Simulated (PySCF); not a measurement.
Gas-phase reaction: 4 GaCl₂ + CCl₄ → 4 GaCl₃ + C

Energies from PySCF (xtb for GFN2), thermal terms from the rigid-rotor harmonic-oscillator model, ideal gas at 1 bar. † marks an energy on the PBE0/def2-TZVP geometry and frequencies; other levels use their own. MP2 freezes the core. 6-31G* has spherical d functions here. Open shells (unrestricted): GaCl₂ (multiplicity 2), C (multiplicity 3); the rest are closed-shell singlets. GFN2 has no spin-polarisation term. Spin-orbit splitting is ignored; it lowers the true energy and changes the entropy of C. B3LYP is the form with VWN-RPA correlation. Ga: all electrons, no relativistic terms. GaCl₂: computed as isolated molecules; such fragments, hydroxides, amides, oligomers or adducts are transient or little studied in the gas. MP2 isn't extrapolated to the basis-set limit.

| level | ΔH°(298 K), kJ |
|---|---|
| B3LYP/6-31G* | ___ |
| BLYP/def2-TZVP† | -229 |
| GFN2-xTB | ___ |
| HF/def2-TZVP† | -506 |
| M06-2X/def2-TZVP† | -343 |
| MP2/def2-SVP† | ___ |
| MP2/def2-TZVPP† | ___ |
| r2SCAN/def2-TZVP† | -304 |
| LDA/def2-TZVP† | -169 |
| ωB97X-V/def2-TZVP† | -369 |

Complete the blanks.


- B3LYP/6-31G*, ΔH°(298 K), kJ: -255
- GFN2-xTB, ΔH°(298 K), kJ: -70
- MP2/def2-SVP†, ΔH°(298 K), kJ: -429
- MP2/def2-TZVPP†, ΔH°(298 K), kJ: -388
